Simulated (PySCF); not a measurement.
Gas-phase reaction: 2 H3SiPH2 + Si2H6 = 2 PH3 + i-Si4H10

Method: PySCF energies plus ideal-gas RRHO corrections (1 bar). † marks an energy on the PBE0/def2-TZVP geometry and frequencies; other levels use their own. CCSD(T) freezes the core. 6-31G* has spherical d functions here. All species are closed-shell singlets. B3LYP is the form with VWN-RPA correlation. CCSD(T) isn't extrapolated to the basis-set limit. The harmonic model lacks anharmonicity and excited electronic states, which grow with temperature; levels with a mode under 35 cm⁻¹ are left out. Internal rotation in H3SiPH2, Si2H6, i-Si4H10 is treated as a harmonic vibration of one conformer, which makes the entropy rough.

ΔH° and ΔS° at 298 K: B3LYP/6-31G* 21 kJ, -2 J/K; CCSD(T)/def2-SVP† 5 kJ, -4 J/K; HF/6-31G* 28 kJ, -2 J/K.

Task: With the heat capacities included, give log10 K (1 bar) at 800, 1000, 1400, 2000, 2500 K from B3LYP/6-31G*, CCSD(T)/def2-SVP†, HF/6-31G*.

Result: 
```
T (K)  B3LYP/6-31G*  CCSD(T)/def2-SVP†  HF/6-31G*
-----  ------------  -----------------  ---------
800            -1.4               -0.5       -1.9
1000           -1.1               -0.4       -1.5
1400           -0.8               -0.3       -1.0
2000           -0.6               -0.3       -0.7
2500           -0.5               -0.2       -0.6
```
